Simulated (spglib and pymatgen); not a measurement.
```
CELL_PARAMETERS angstrom
      3.26561    -5.65880     0.00000
      3.26561     5.65880     0.00000
     -2.18739     0.00000     6.29505
ATOMIC_POSITIONS crystal
  Zr 0.17363 0.82637 0.50000
  Zr 0.82637 0.17363 0.50000
  Zr 0.50000 0.50000 0.50000
  Zr 0.00000 0.00000 0.00000
  Se 0.74485 0.74485 0.24832
  Se 0.25515 0.25515 0.75168
  Se 0.07869 0.41871 0.23612
  Se 0.92131 0.58129 0.76388
  Se 0.58129 0.92131 0.76388
  Se 0.41871 0.07869 0.23612
```

Problem. Compute the reciprocal basis b1, b2, b3 (a_i·b_j = 2π δ_ij).

Solution. rows in 1/Å:
```
 0.9620  -0.5552   0.3343
 0.9620   0.5552   0.3343
 0.0000   0.0000   0.9981
```

Zone volume 1.066 Å⁻³.

Problem. How many irreducible k-points remain of a Γ-centred 6×6×5 mesh, with time reversal?

Solution. 55 of 180.

The structure is the DFT-relaxed one (GGA, GGA+U or r2SCAN) of Materials Project entry mp-1215598. Worked out with spglib and pymatgen to 0.01 Å.
